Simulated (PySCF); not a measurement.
Gas-phase reaction: 2 BHCl2 + 4 HO2 = 2 BCl + 3 H2O2 + 2 ClO

Energies from PySCF (xtb for GFN2), thermal terms from the rigid-rotor harmonic-oscillator model, ideal gas at 1 bar. † marks an energy on the PBE0/def2-TZVP geometry and frequencies; other levels use their own. Open shells (unrestricted): HO2 (multiplicity 2), ClO (multiplicity 2); the rest are closed-shell singlets. GFN2 has no spin-polarisation term. Spin-orbit splitting is ignored; it lowers the true energy and changes the entropy of ClO. Warning, point group unlike the PBE0 one: H2O2 (GFN2-xTB).

ωB97X-V/def2-TZVP† gives ΔH°(298 K) = 715 kJ.

Problem. What do PBE0/def2-TZVP, GFN2-xTB, r2SCAN/def2-TZVP† give?

Solution. PBE0/def2-TZVP: 727 kJ; GFN2-xTB: 340 kJ; r2SCAN/def2-TZVP†: 734 kJ. For scale, ΔH°(298 K) is 715 kJ at this level, 667 kJ at ωB97M-V/def2-TZVP†, and runs from 340 to 835 kJ over the 14 levels computed.
